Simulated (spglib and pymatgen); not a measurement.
Space group P6₃/mmc (No. 194); a = 10.141 Å, b = 10.141 Å, c = 3.633 Å, α = 90.00°, β = 90.00°, γ = 120.00°

| atom | site | symmetry | x | y | z |
|---|---|---|---|---|---|
| Lu | 2d | -6m2 | 0.6667 | 0.3333 | 0.2500 |
| Br | 6h | mm2 | 0.2156 | 0.4311 | 0.2500 |

Question: List the spots of the zero-order Laue zone for the beam along [1 -1 0].

Answer: one of each Friedel pair, out to 0.81 1/Å (kinematic intensities, thin crystal, no double diffraction; above 0.5 % of the strongest):

```json
[
 {"hkl": "110", "g (1/Å)": "0.197", "d (Å)": "5.070", "I (%)": "36"},
 {"hkl": "220", "g (1/Å)": "0.394", "d (Å)": "2.535", "I (%)": "34"},
 {"hkl": "002", "g (1/Å)": "0.551", "d (Å)": "1.816", "I (%)": "100"},
 {"hkl": "112", "g (1/Å)": "0.585", "d (Å)": "1.710", "I (%)": "7.9"},
 {"hkl": "1 1 -2", "g (1/Å)": "0.585", "d (Å)": "1.710", "I (%)": "7.9"},
 {"hkl": "330", "g (1/Å)": "0.592", "d (Å)": "1.690", "I (%)": "81"},
 {"hkl": "222", "g (1/Å)": "0.677", "d (Å)": "1.476", "I (%)": "13"},
 {"hkl": "2 2 -2", "g (1/Å)": "0.677", "d (Å)": "1.476", "I (%)": "13"},
 {"hkl": "440", "g (1/Å)": "0.789", "d (Å)": "1.268", "I (%)": "2.1"},
 {"hkl": "332", "g (1/Å)": "0.808", "d (Å)": "1.237", "I (%)": "41"},
 {"hkl": "3 3 -2", "g (1/Å)": "0.808", "d (Å)": "1.237", "I (%)": "41"}
]
```

Coordinates from mp-866214 of the Materials Project (computed, not measured). By spglib and pymatgen, symprec 0.01 Å.
